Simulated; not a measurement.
Input file for the program: R-PBE/def2-TZVPP on C3H6O (SMILES CC1CO1).

Input for the program:
```yaml
crystal:
  periodic: [false, false, false]
  atoms:
    - {symbol: C, position_ang: [-1.23825514, -0.09971670, -0.17139506]}
    - {symbol: C, position_ang: [0.12483774, 0.51600275, -0.04882819]}
    - {symbol: C, position_ang: [1.30464978, -0.26181831, 0.33055798]}
    - {symbol: O, position_ang: [1.09512117, 0.13007846, -1.02962528]}
    - {symbol: H, position_ang: [-1.16034318, -1.16602878, -0.38620730]}
    - {symbol: H, position_ang: [-1.80216131, 0.37293533, -0.97814125]}
    - {symbol: H, position_ang: [-1.80124346, 0.03068067, 0.75584402]}
    - {symbol: H, position_ang: [0.14015800, 1.58124968, 0.17353895]}
    - {symbol: H, position_ang: [1.19771428, -1.32521665, 0.52549967]}
    - {symbol: H, position_ang: [2.13952215, 0.22183351, 0.82875647]}
basis:
  gaussian:
    orbitals: def2-TZVPP
hamiltonian:
  xc: {name: PBE}
scf: {lower_state_search: off}
```

The head of its log:

```
WARN dft: RAYON_NUM_THREADS=1 ignored (pool sized by the plan → 1); use --threads N
Functional definition: PBE
these checks for a lower state are left out or cut short: stability, starts, cluster_reference, orbital_swaps, neighbouring_geometries, increment
integrals: 0.09 GiB planned
1045 factors; their error is unknown
mean field: 0.86 GiB planned
mean field evaluation 1: about -5239.6839 eV, gradient 6.8e1 eV
mean field evaluation 2: about -5225.1843 eV, gradient 1.0e2 eV
```

Give the final energy of this run.

-192.9465 hartree.
